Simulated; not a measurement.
Job for the program: R-CCSD(T)/cc-pV(T+d)Z on CH6BFSi (SMILES CB(F)[SiH3]), a point of a torsion scan. Files ending in .json are basis or fitting sets from the Basis Set Exchange.

Input for the program:
```yaml
crystal:
  periodic: [false, false, false]
  atoms:
    - {symbol: C, position_ang: [1.57207410, 0.20148415, -0.15632942]}
    - {symbol: B, position_ang: [0.24372991, -0.30953610, 0.53073129]}
    - {symbol: F, position_ang: [0.41750645, -1.02951440, 1.63375327]}
    - {symbol: Si, position_ang: [-1.60338720, -0.00952557, -0.12216998]}
    - {symbol: H, position_ang: [2.12977061, -0.64902776, -0.55211032]}
    - {symbol: H, position_ang: [2.23506600, 0.67306347, 0.56922994]}
    - {symbol: H, position_ang: [1.41199348, 0.89779606, -0.97464309]}
    - {symbol: H, position_ang: [-2.57333827, 0.24764600, 0.94986630]}
    - {symbol: H, position_ang: [-2.12131810, -1.16881150, -0.86406321]}
    - {symbol: H, position_ang: [-1.70417373, 1.13046636, -1.04386638]}
basis:
  gaussian:
    orbitals: cc-pV_T+d_Z.json
magnetization: {spin_polarized: false}
correlation: {method: ccsd_t, electrons: outside_noble_gas}
scf: {lower_state_search: off}
```

The head of its log:

```
WARN dft: RAYON_NUM_THREADS=1 ignored (pool sized by the plan → 1); use --threads N
Functional definition: HF
these checks for a lower state are left out or cut short: stability, starts, cluster_reference, orbital_swaps, neighbouring_geometries, increment
integrals: 0.97 GiB planned
1228 factors; integrals over basis functions are off by at most 7.6e-4 eV
mean field: 0.60 GiB planned
mean field evaluation 1: about -12365.6072 eV, gradient 3.3e1 eV
mean field evaluation 2: about -12365.7529 eV, gradient 3.3e1 eV
mean field evaluation 4: about -12368.6368 eV, gradient 3.8e0 eV
mean field evaluation 8: about -12368.6947 eV, gradient 2.2e-1 eV
mean field -12368.69501606 eV, -454.5411580375 hartree, gradient 7.1e-6 eV, S^2 0.000000; 0 other end points of the search recorded, 0 dependent functions left out
8 core orbitals not correlated
reference -12368.69501606 eV, -454.5411580375 hartree; 12, 12 occupied and 193, 193 virtual orbitals, 1228 factors
```

Problem. Give the final energy of this run.

Solution. -455.2627 hartree (reference determinant -454.5412, T1 diagnostic 0.013).
